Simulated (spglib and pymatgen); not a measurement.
V₃Fe structure problem

V$_{3}$Fe: cubic, a = 5.7981 Å, b = 5.7981 Å, c = 5.7981 Å, α = 90.00°, β = 90.00°, γ = 90.00°.

### Question
Give the spacings of the planes (3 2 -1) and (3 -1 3) and the angle between them.

### Answer
d(3 2 -1) = 1.550 Å, d(3 -1 3) = 1.330 Å, angle between normals 75.8°; both lie in the zone [5 -12 -9].

### Question
Compute d for (-2 3 2) and (-1 -1 2) and their interplanar angle.

### Answer
d(-2 3 2) = 1.406 Å, d(-1 -1 2) = 2.367 Å, angle between normals 72.7°; both lie in the zone [825].

### Question
Give the spacings of the planes (1 -1 3) and (3 -1 -2) and the angle between them.

### Answer
d(1 -1 3) = 1.748 Å, d(3 -1 -2) = 1.550 Å, angle between normals 99.3°; both lie in the zone [5 11 2].

The structure is the DFT-relaxed one (GGA, GGA+U or r2SCAN) of Materials Project entry mp-1187697. Worked out with spglib and pymatgen to 0.01 Å.
